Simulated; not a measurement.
# Lattice dynamics of LiZrN (built on the sites of a database entry of NaSnN), part 2 of 2

Task: relax LiZrN (built on the sites of a database entry of NaSnN), then find its harmonic phonons.

DFT PBEsol, scalar-relativistic, plane waves, PAW.

So far. Step 6 (Linear response at the zone centre): Before it was imposed, the acoustic sum rule was missed by 2.8e-5 eV/Å². Small misses are needed for a sound result but don't prove that mesh and cutoff are converged. The lowest optical mode is real, 32.1 cm⁻¹. Step 7 (Phonons on a q mesh): Symmetry leaves 3 wavevectors to solve. The lowest mode among them, the acoustic zeros apart, lies at Γ and is real, 32.1 cm⁻¹.

The structure was built from a prototype and need not be the compound's stable phase.

## (8) Isotope substitution, element Li, natural mass 6.94 amu (continued)

The same force constants with the mass of Li changed from 6.940 to 6.015 u (phonopy, no LO-TO term). Both lists are sorted by frequency; levels can cross, so a row need not hold one and the same mode. Modes under 3 cm⁻¹ are left out. Isotope shifts, by row, the first 40 of 51 rows:

```
              q  rank  natural mass (cm⁻¹)  changed mass (cm⁻¹)
          0 0 0     4                32.06                32.13
          0 0 0     5                32.06                32.13
          0 0 0     6                95.35                95.42
          0 0 0     7                190.5                204.1
          0 0 0     8                190.5                204.1
          0 0 0     9                  195                208.6
          0 0 0    10                  195                208.6
          0 0 0    11                330.8                352.4
          0 0 0    12                335.9                357.7
          0 0 0    13                468.3                468.4
          0 0 0    14                468.3                468.4
          0 0 0    15                471.8                475.3
          0 0 0    16                475.5                477.7
          0 0 0    17                  485                485.1
          0 0 0    18                  485                485.1
     0 0.3333 0     1                 89.9                90.39
     0 0.3333 0     2                101.1                101.9
     0 0.3333 0     3                117.8                119.3
     0 0.3333 0     4                132.2                133.2
     0 0.3333 0     5                164.4                165.9
     0 0.3333 0     6                178.9                180.4
     0 0.3333 0     7                218.5                232.7
     0 0.3333 0     8                  227                240.7
     0 0.3333 0     9                237.2                251.4
     0 0.3333 0    10                251.7                265.1
     0 0.3333 0    11                331.8                354.6
     0 0.3333 0    12                341.2                363.6
     0 0.3333 0    13                444.8                447.8
     0 0.3333 0    14                453.5                457.1
     0 0.3333 0    15                481.9                481.9
     0 0.3333 0    16                487.1                487.2
     0 0.3333 0    17                560.5                560.8
     0 0.3333 0    18                566.4                567.1
0.3333 0.3333 0     1                76.72                78.36
0.3333 0.3333 0     2                151.5                153.2
0.3333 0.3333 0     3                182.1                182.5
0.3333 0.3333 0     4                182.1                182.5
0.3333 0.3333 0     5                195.4                196.2
0.3333 0.3333 0     6                195.4                196.2
0.3333 0.3333 0     7                230.5                245.2
```

A mode of this element alone would shift by +7.41 %. The highest zone-centre frequency without the field goes from 485.0 to 485.1 cm⁻¹ (+0.0 %). The product of the frequency ratios over all optical modes at Γ is 1.517; the product rule, (m/m′)^(3k/2) (M′/M)^(3/2) with k = 2 such atoms and M the mass of the cell, gives 1.517.

## (9) Another isotope, element N, natural mass 14.007 amu

The same for N, from 14.01 to 15.00 u.

A mode of this element alone would shift by -3.37 %. The highest zone-centre frequency without the field goes from 485.0 to 470.8 cm⁻¹ (-2.9 %). The product of the frequency ratios over all optical modes at Γ is 0.825; the product rule, (m/m′)^(3k/2) (M′/M)^(3/2) with k = 2 such atoms and M the mass of the cell, gives 0.825.

## (10) Isotope substitution, element Zr, natural mass 91.222 amu

The same for Zr, from 91.22 to 95.91 u.

The same force constants with the mass of Zr changed from 91.222 to 95.908 u (phonopy, no LO-TO term). Both lists are sorted by frequency; levels can cross, so a row need not hold one and the same mode. Modes under 3 cm⁻¹ are left out. Isotope shifts, by row, the first 40 of 51 rows:

```
              q  rank  natural mass (cm⁻¹)  changed mass (cm⁻¹)
          0 0 0     4                32.06                 31.4
          0 0 0     5                32.06                 31.4
          0 0 0     6                95.35                93.31
          0 0 0     7                190.5                190.3
          0 0 0     8                190.5                190.3
          0 0 0     9                  195                194.8
          0 0 0    10                  195                194.8
          0 0 0    11                330.8                330.8
          0 0 0    12                335.9                335.7
          0 0 0    13                468.3                466.8
          0 0 0    14                468.3                466.8
          0 0 0    15                471.8                470.2
          0 0 0    16                475.5                473.6
          0 0 0    17                  485                483.5
          0 0 0    18                  485                483.5
     0 0.3333 0     1                 89.9                88.16
     0 0.3333 0     2                101.1                99.07
     0 0.3333 0     3                117.8                115.7
     0 0.3333 0     4                132.2                129.6
     0 0.3333 0     5                164.4                161.7
     0 0.3333 0     6                178.9                175.8
     0 0.3333 0     7                218.5                217.8
     0 0.3333 0     8                  227                  226
     0 0.3333 0     9                237.2                236.3
     0 0.3333 0    10                251.7                250.2
     0 0.3333 0    11                331.8                331.5
     0 0.3333 0    12                341.2                340.7
     0 0.3333 0    13                444.8                442.2
     0 0.3333 0    14                453.5                451.2
     0 0.3333 0    15                481.9                480.7
     0 0.3333 0    16                487.1                485.9
     0 0.3333 0    17                560.5                559.9
     0 0.3333 0    18                566.4                565.9
0.3333 0.3333 0     1                76.72                75.47
0.3333 0.3333 0     2                151.5                148.5
0.3333 0.3333 0     3                182.1                179.2
0.3333 0.3333 0     4                182.1                179.2
0.3333 0.3333 0     5                195.4                191.2
0.3333 0.3333 0     6                195.4                191.2
0.3333 0.3333 0     7                230.5                229.9
```

A mode of this element alone would shift by -2.47 %. The highest zone-centre frequency without the field goes from 485.0 to 483.5 cm⁻¹ (-0.3 %). The product of the frequency ratios over all optical modes at Γ is 0.915; the product rule, (m/m′)^(3k/2) (M′/M)^(3/2) with k = 2 such atoms and M the mass of the cell, gives 0.915.

## (11) Summary of results

| Property | Result |
| --- | --- |
| space group after relaxation (within 0.01 Å) | P6_3mc |
| volume per atom | 16.1 Å³ |
| gap on the k-mesh | 0.0483 eV |
| highest optical mode at the zone centre (no LO-TO term) | 485 cm⁻¹ |
| lowest optical zone-centre mode | 32.1 cm⁻¹ |
| lowest mode on the q mesh (acoustic modes at Γ apart) | 32.1 cm⁻¹ |
| imaginary modes on the 3×3×1 q mesh | none |

What this shows: The structure is a minimum as far as tested: no mode is imaginary at the 3 irreducible wavevectors of the 3×3×1 mesh, and the softest away from the acoustic zeros lies at 32 cm⁻¹. The optical modes at Γ span 32 to 485 cm⁻¹. The highest mode in this list at Γ, 485.0 cm⁻¹, is mostly motion of N (87 % of the kinetic energy). The q mesh is too sparse to interpolate, so only the solved wavevectors are given. With no gap, or one that is small against the smearing, the frequencies hang on the k mesh and the smearing, most of all near Kohn anomalies. The starting cell was built on a prototype and not taken from a measurement, so the phase need not exist. These are harmonic frequencies at zero temperature: anharmonic shifts, linewidths and thermal expansion are left out.

Wall times in the study that this comes from, which may hold more runs than are used here (PBEsol, LiZrN, 6 atoms, cutoff 420 eV), all on 8 threads of Intel Xeon Platinum 8488C (Sapphire Rapids), shared host:

| run | k-mesh | q-mesh | runs | wall time |
| --- | --- | --- | --- | --- |
| SCF | 6×6×2 | – | 1 | 0.72 s |
| cell relaxation | 9×9×2 | – | 1 | 5.1 s |
| cell relaxation | 12×12×4 | – | 3 | 7.5 to 12 s each |
| DFPT phonons | 12×12×4 | – | 1 | 31 s |
| DFPT phonons | 12×12×4 | 3×3×1 | 1 | 4 min |

[Logs are printed without paths, hosts, clocks, repeated set-up lines and the standing remarks that a program may print on its own settings, such as how far it seeks lower states.]

[Hosts, paths, dates, database ids (printed as entryN), source tags and the programs' standing remarks are cut or masked in the printed files.]
